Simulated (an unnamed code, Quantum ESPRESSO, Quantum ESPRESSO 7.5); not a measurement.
# Band edges of 1T-PbS2, 1 layer under strain

Aim: band edges, gap and stiffness of 1T-PbS2, 1 layer under biaxial strain.

Program: Quantum ESPRESSO 7.5. Level of theory: plane-wave DFT, PBE, GBRV ultrasoft pseudopotentials (geometry by the unnamed code with PAW datasets; geometry under PBE). Results are calculated unless marked as measured.

Most raw output is cut from this account.

### 1. Set-up

The cell holds 3 atoms: 2 S and 1 Pb. Cell: a = 3.416 Å, b = 3.416 Å, c = 17.678 Å, α = 90.0°, β = 90.0°, γ = 120.0°. It derives from PbS2. Vacuum lies along c.

This sheet is a model structure: its symmetry is held, and its stability is not tested here.

### 2. Relaxation with the unnamed code

A relaxation in the unnamed code fixes the structure of this slab for the runs on it.

Input file input.yaml:

```yaml
crystal:
  lattice:
    - [3.416342, 0.0, 0.0]
    - [-1.708171, 2.95863896, 0.0]
    - [0.0, 0.0, 17.6780528596]
  atoms:
    - { symbol: S, position: [0.6666666667, 0.3333333333, 0.424254869] }
    - { symbol: Pb, position: [0.0, 0.0, 0.5] }
    - { symbol: S, position: [0.3333333333, 0.6666666667, 0.575745131] }
kpoints:
  mp_grid: { grid: [12, 12, 1] }
hamiltonian:
  xc: pbe
scf:
  occupations: { method: fermi_dirac, width: 0.05 }
  convergence: { dr2_threshold: 1.0e-08 }
efield:
  axis: 3
  dipole_correction: true
  ramp_position: 0.97
  ramp_width: 0.04
relax:
  f_tol: 0.01
  cell: { fix: [c, alpha, beta] }
output:
  write_potential: true
  write_density: true
  volumetric_format: npy
```

Started as:

```console
$ dft run input.yaml --threads 2 --pin off --max-ram 4096MiB --backend cpu --events-out ev --progress --plain --runs-dir out
```

It took 21 s on 2 threads of Intel Xeon Platinum 8488C (Sapphire Rapids), shared host; peak memory 0.51 GiB.

Relaxation path:

```csv
step,energy less that of the first step (eV),largest force component (eV/Å),pressure (GPa),volume (Å³)
1,0.0000,5.7342,15.60,178.68
2,-2.0115,1.6636,6.51,187.11
3,-2.6087,0.7883,2.75,205.74
4,-2.7927,0.2063,0.71,220.19
5,-2.8099,0.0401,0.12,225.80
6,-2.8105,0.0090,-0.01,226.87
7*,-2.8154,0.0092,0.03,226.87
8,-2.8155,0.0028,0.00,227.58
9*,-2.8156,0.0029,0.00,227.58
```

Relaxation steps marked * repeat the geometry before them on a plane-wave basis chosen anew for their cell, so energy and pressure can jump there.

```csv
cell as run,before,after,change
a (Å),3.416,3.855,+12.9 %
b (Å),3.416,3.855,+12.9 %
```

The atoms that moved most (Å, along periodic axes as changes of fractional coordinates times the final cell, across vacuum about the mean position):

```csv
atom,dx,dy,dz,length
S1,0.000,0.000,-0.206,0.206
S3,0.000,0.000,0.206,0.206
```

The relaxed structure:

```cif
data_structure
_symmetry_space_group_name_H-M 'P 1'
_symmetry_Int_Tables_number 1
_cell_length_a 3.8555
_cell_length_b 3.8555
_cell_length_c 17.6781
_cell_angle_alpha 90.000
_cell_angle_beta 90.000
_cell_angle_gamma 120.000
_cell_volume 227.58
loop_
_atom_site_label
_atom_site_type_symbol
_atom_site_fract_x
_atom_site_fract_y
_atom_site_fract_z
_atom_site_occupancy
S1 S 0.66667 0.33333 0.41259 1
Pb2 Pb 0.00000 0.00000 0.50000 1
S3 S 0.33333 0.66667 0.58741 1
```

This step gave:

- free energy: -13710.4138 eV
- Fermi energy: -2.221 eV
- gap by band count: 0.7261 eV
- symmetry operations: 6
- dipole along the normal: -4.03e-5 e·Å
- vacuum level at the upper face over a Fermi level inside the gap: 6.380 eV
- vacuum level at the lower face over a Fermi level inside the gap: 6.379 eV

### 3. Running the series

Under ESM bc1 levels count from the vacuum, or from the mean of the two vacuum levels where the sheet has a dipole, so band edges at unlike strains can be compared.

Level of this step: plane-wave DFT, PBE, GBRV ultrasoft pseudopotentials (Quantum ESPRESSO 7.5).

Input file run.py:

```python
import json
import numpy as np
from ase import Atoms
from ase.calculators.espresso import Espresso, EspressoProfile

profile = EspressoProfile(command='mpirun -n 2 pw.x -nk 2', pseudo_dir='../pseudo')
pseudopotentials = {'Pb': 'pb_pbe_v1.uspp.F.UPF', 'S': 's_pbe_v1.4.uspp.F.UPF'}
system = {'ecutwfc': 40, 'ecutrho': 200, 'occupations': 'smearing', 'smearing': 'fd', 'degauss': 0.002}


def calculator(name, kpts, **extra):
    data = dict(control=dict(tprnfor=True, verbosity='high', disk_io='none'),
                system=system | extra,
                electrons=dict(conv_thr=1e-09, mixing_beta=0.4, mixing_mode='plain',
                               electron_maxstep=100))
    return Espresso(profile=profile, directory=name, pseudopotentials=pseudopotentials, kpts=kpts, input_data=data)


def centre(atoms):
    z = atoms.positions[:, 2]
    atoms.positions[:, 2] -= (z.max() + z.min()) / 2  # ESM wants the slab about z = 0
    return atoms

sheet = Atoms(
    ['S', 'Pb', 'S'],
    scaled_positions=[
        [0.6666666667, 0.3333333333, 0.4125935543],
        [0.0000000000, 0.0000000000, 0.5000000583],
        [0.3333333333, 0.6666666667, 0.5874063874]],
    cell=[
        [3.855492144965, 0.000000000000, 0.000000000000],
        [-1.927746072482, 3.338954141631, 0.000000000000],
        [0.000000000000, 0.000000000000, 17.678052859600]],
    pbc=True)

rows = []
for strain in [-0.03, -0.015, 0.0, 0.015, 0.03]:
    atoms = sheet.copy()
    atoms.set_cell(sheet.cell.array * [[1 + strain], [1 + strain], [1]], scale_atoms=True)
    atoms = centre(atoms)
    atoms.calc = calculator(f's{strain:+.3f}', (12, 12, 1), assume_isolated='esm', esm_bc='bc1', nbnd=17)
    energy = atoms.get_potential_energy()
    levels = np.array([atoms.calc.get_eigenvalues(kpt=i) for i in range(len(atoms.calc.get_ibz_k_points()))])
    top, bottom = levels[:, 12].max(), levels[:, 13].min()
    direct = (levels[:, 13] - levels[:, 12]).min()
    rows.append([strain, energy, top, bottom, direct])
    print(f'strain {strain:+.3f}: E = {energy:.5f} eV, valence top {top:.3f}, conduction bottom {bottom:.3f}, '
          f'gap {bottom - top:.3f}, least direct gap {direct:.3f} eV')

x, energy, top, bottom, direct = np.array(rows).T
area = np.linalg.norm(np.cross(*sheet.cell[:2]))
stiffness = np.polyfit(x, energy, 2)[0] / area * 16.0218  # C11 + C12, heights clamped
print(f'valence and conduction edges move by {np.polyfit(x, top, 1)[0]:.2f} and {np.polyfit(x, bottom, 1)[0]:.2f} eV per unit biaxial strain')
print(f'C11 + C12 with clamped heights: {stiffness:.1f} N/m')
json.dump(dict(rows=rows, stiffness=stiffness), open('result.json', 'w'))
```

Started as:

```console
$ OMP_NUM_THREADS=1 python run.py
```

Numbers from this step:

| Property | Result |
| --- | --- |
| biaxial stiffness | 82.91 N/m |

The band edge from the vacuum level by biaxial strain:

```csv
biaxial strain (%),valence top (eV),conduction bottom (eV)
-3.00,-6.62,-5.89
-1.50,-6.70,-5.98
0.00,-6.78,-6.06
1.50,-6.84,-6.14
3.00,-6.89,-6.21
```

Table of gap by biaxial strain:

```csv
biaxial strain (%),on the mesh (eV),least direct (eV)
-3.00,0.723,0.948
-1.50,0.722,0.912
0.00,0.717,0.874
1.50,0.701,0.835
3.00,0.680,0.795
```

Energy over the lowest against biaxial strain:

```csv
biaxial strain (%),energy over the lowest (meV)
-3.00,62.1
-1.50,14.0
0.00,0
1.50,15.9
3.00,57.8
```

### 4. The script: PBE, SG15 norm-conserving

Level of this step: plane-wave DFT, PBE, SG15 norm-conserving pseudopotentials (Quantum ESPRESSO 7.5).

run.py, as its differences from the input of step 3:

```diff
@@ -6,4 +6,4 @@
 profile = EspressoProfile(command='mpirun -n 2 pw.x -nk 2', pseudo_dir='../pseudo')
-pseudopotentials = {'Pb': 'pb_pbe_v1.uspp.F.UPF', 'S': 's_pbe_v1.4.uspp.F.UPF'}
-system = {'ecutwfc': 40, 'ecutrho': 200, 'occupations': 'smearing', 'smearing': 'fd', 'degauss': 0.002}
+pseudopotentials = {'Pb': 'Pb_ONCV_PBE-1.2.upf', 'S': 'S_ONCV_PBE-1.2.upf'}
+system = {'ecutwfc': 60, 'ecutrho': 240, 'occupations': 'smearing', 'smearing': 'fd', 'degauss': 0.002}
```

Started as:

```console
$ OMP_NUM_THREADS=1 python run.py
```

Read from the output:

```
biaxial stiffness : 83.51 N/m
```

Band edge from the vacuum level against biaxial strain:

```csv
biaxial strain (%),valence top (eV),conduction bottom (eV)
-3.00,-6.62,-5.90
-1.50,-6.71,-5.99
0.00,-6.78,-6.07
1.50,-6.85,-6.15
3.00,-6.90,-6.22
```

Table of gap by biaxial strain:

```csv
biaxial strain (%),on the mesh (eV),least direct (eV)
-3.00,0.722,0.947
-1.50,0.721,0.910
0.00,0.715,0.872
1.50,0.698,0.832
3.00,0.677,0.792
```

Table of energy over the lowest by biaxial strain:

```csv
biaxial strain (%),energy over the lowest (meV)
-3.00,69.0
-1.50,17.3
0.00,0
1.50,12.7
3.00,51.7
```

### 5. The arithmetic

Under equal strain ε in the plane, E = A (C11 + C12) ε². From the points at ±1.5 %: d²E/dε² = (13.98 + 15.87 − 2 × 0.00) meV / 0.015² = 133 eV, and 133/(2 × 12.873 Å²) × 16.02 = 83 N/m.

### 6. Summary of results

| Item | Value |
| --- | --- |
| C11 + C12, heights clamped, PBE, GBRV ultrasoft | 83 N/m |
| gap on the mesh at zero strain, PBE, GBRV ultrasoft | 0.72 eV |
| valence top below the vacuum at zero strain, PBE, GBRV ultrasoft | 6.78 eV |
| shift of the valence top per unit biaxial strain, PBE, GBRV ultrasoft | -4.7 eV |
| shift of the conduction bottom per unit biaxial strain, PBE, GBRV ultrasoft | -5.4 eV |
| C11 + C12, heights clamped, PBE, SG15 norm-conserving | 84 N/m |
| gap on the mesh at zero strain, PBE, SG15 norm-conserving | 0.71 eV |
| valence top below the vacuum at zero strain, PBE, SG15 norm-conserving | 6.78 eV |
| shift of the valence top per unit biaxial strain, PBE, SG15 norm-conserving | -4.6 eV |
| shift of the conduction bottom per unit biaxial strain, PBE, SG15 norm-conserving | -5.4 eV |

In words: The sheet's biaxial stiffness comes to 83 N/m and its gap at zero strain to 0.72 eV (PBE, GBRV ultrasoft). From −3 % to +3 % the gap on the mesh goes from 0.72 to 0.68 eV; it is indirect at every strain. Heights are clamped under strain, which makes a sheet with several atomic planes too stiff. Semilocal gaps are too small. Spin-orbit coupling is left out; depending on the atoms that carry the levels of interest, it can split and shift them by tenths of an eV to an eV or more.

[Logs are printed without paths, hosts, clocks, repeated set-up lines and the standing remarks that a program may print on its own settings, such as how far it seeks lower states.]

[Hosts, paths, dates, database ids (printed as entryN), source tags and the programs' standing remarks are cut or masked in the printed files.]

[Maps of the electrostatic potential energy from the unnamed code leave out the sawtooth potential of an applied field or a dipole correction, so their vacuum need not be flat; planar profiles and work functions include it.]
